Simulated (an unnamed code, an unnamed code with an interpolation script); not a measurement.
Rows from a G0W0 calculation on CaMoO4 (I4_1/a) (unnamed code; G0W0 on LDA, plane waves, PAW; PAW set soft_1; 4×4×4 mesh, 650 empty bands, screening to 150 eV, PAW set soft_1 files), in eV. Spin-orbit coupling is left out.

```csv
row,Σx,Σc,Vxc,Z
A,-16.19,-4.38,-22.17,0.77
B,-25.52,4.22,-20.74,0.74
C,-16.58,-4.39,-22.56,0.76
D,-15.11,-4.59,-21.24,0.78
E,-15.62,-4.50,-21.68,0.78
F,-25.83,4.24,-21.03,0.74
```

Question: Which rows are filled states and which are empty ones, and how can one tell?

Filled: B and F. Empty: A, C, D and E. The sign of Σc tells: for a filled state bare exchange, which holds its interaction with itself, lies below Vxc (Σx − Vxc is -4.8 eV or lower here) and screening gives part back as a positive Σc. For an empty state Σx lies above Vxc (+6.0 eV or more) and the Coulomb hole leaves Σc negative.

Measured cost: 5.4 min on 1 × NVIDIA H100 80GB HBM3 (shared by up to 6 runs) with 2 threads of AMD EPYC 7R13 (Zen 3), shared host (unnamed code, G0W0, LDA, CaMoO4, 12 atoms, k-mesh 4×4×4, cutoff 420 eV, 650 empty bands, screening cutoff 150 eV, contour deformation).

[Paths, hosts, dates, memory and timing lines, banners, echoed tables and standing remarks are left out of the program output.]

[Logs are printed without paths, hosts, clocks, repeated set-up lines and the standing remarks that a program may print on its own settings, such as how far it seeks lower states.]

[Runs of the session that timed out or met a known fault of the program may be left out.]

[Hosts, paths, dates, database ids (printed as entryN), source tags and the programs' standing remarks are cut or masked in the printed files.]
